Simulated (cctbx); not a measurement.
**A disordered crystal of nominal LaCePb**

Cell a = 4.7490 Å, b = 4.7490 Å, c = 17.7050 Å, α = 90.00°, β = 90.00°, γ = 90.00°; space group I4/mmm (no. 139); nominal formula LaCePb.

The data are simulated with cctbx, not measured: Mo Kα, λ = 0.71073 Å, to d = 0.75 Å, 80 % of the full sphere, strongest reflection 5000 counts, noise from counting, a 3 % proportional error and a noise floor of 2 counts (s.d.); no absorption.

With every site full:

```text
Rint 0.042, 183 unique reflections to 0.75 A
cycle     R1     wR2    GooF  max shift (A)
   1  0.1627  0.3477  13.098   0.00049
   2  0.0153  0.0348   1.310   0.00001
final R1 0.0153 wR2 0.0348 GooF 1.310  parameters 9  data/parameter 20.3
atom        x        y        z      Ueq    occ   su(xyz)  su(Uiso or U11)
Pb1    0.50000  0.50000  0.36691   0.0286  1.000  0.00004  0.0002
Ce1    0.50000  0.00000  0.00000   0.0092  1.000  0.00000  0.0003
La2    0.50000  0.50000  0.17067   0.0069  1.000  0.00003  0.0002
difference map: max 1.25 min -1.26 rms 0.25
Q1    0.0000  0.0000  0.2415    4    1.26  1.56 A from La2
Q2    0.0000  0.0000  0.3131    4    1.08  0.29 A from La2
Q3    0.0000  0.2207  0.4768   16    0.77  1.39 A from Ce1
Q4    0.0000  0.0000  0.5000    2    0.77  2.37 A from Ce1
Q5    0.0000  0.2346  0.1374   16    0.71  1.12 A from Pb1
Q6    0.0000  0.1936  0.1764   16    0.68  1.20 A from Pb1
```

With the occupancies of the suspect sites free, each still typed as its main element:

```text
Rint 0.042, 183 unique reflections to 0.75 A
cycle     R1     wR2    GooF  max shift (A)
   1  0.1787  0.3706  14.043   0.00006
   7  0.0125  0.0276   1.048   0.00000
final R1 0.0124 wR2 0.0276 GooF 1.047  parameters 11  data/parameter 16.6
atom        x        y        z      Ueq    occ   su(xyz)  su(Uiso or U11)
Pb1    0.50000  0.50000  0.36691   0.0276  0.975  0.00003  0.0002
Ce1    0.50000  0.00000  0.00000   0.0096  1.000  0.00000  0.0003
La2    0.50000  0.50000  0.17068   0.0080  1.018  0.00003  0.0002
su of occupancy Pb1: 0.004
su of occupancy La2: 0.005
difference map: max 1.11 min -1.18 rms 0.21
Q1    0.0000  0.0000  0.2403    4    1.11  1.58 A from La2
Q2    0.0000  0.0000  0.5000    2    0.65  2.37 A from Ce1
Q3    0.0000  0.2261  0.4770   16    0.62  1.36 A from Ce1
Q4    0.2118  0.2118  0.1560   16    0.61  1.48 A from Pb1
Q5    0.0000  0.0000  0.1687    4    0.61  0.63 A from Pb1
Q6    0.0866  0.0866  0.0393   16    0.58  1.76 A from Pb1
```

**Question.** What is the disorder?

X-rays count electrons. Pb1 refines to 0.975(0.004), or 80.0 electrons; the site truly holds 0.95 Pb and 0.05 La, 80.7 electrons, which is 0.985 of Pb; La2 refines to 1.018(0.005), or 58.0 electrons; the site truly holds 0.95 La and 0.05 Pb, 58.2 electrons, which is 1.022 of La. A value under 1 can't tell vacancies from a lighter guest, and one over 1 needs a heavier guest; chemistry or a second radiation must settle which. Occupancy correlates with U and the scale, and the two elements' form factors differ in shape, so the match is approximate.

Freeing them takes R1 from 0.0153 to 0.0124 and GooF from 1.31 to 1.05.

This is a model crystal, built by substitution and not relaxed, with assumed displacement parameters.

What the underlying runs cost (cctbx, LaCePb), all on 1 thread of Arm Neoverse V2, shared host:

| run | wall time |
| --- | --- |
| refinement (altered settings) | 0.33 s |
| refinement | 0.57 s |

[Middle refinement cycles are left out of these outputs.]

[Logs are printed without paths, hosts, clocks, repeated set-up lines and the standing remarks that a program may print on its own settings, such as how far it seeks lower states.]
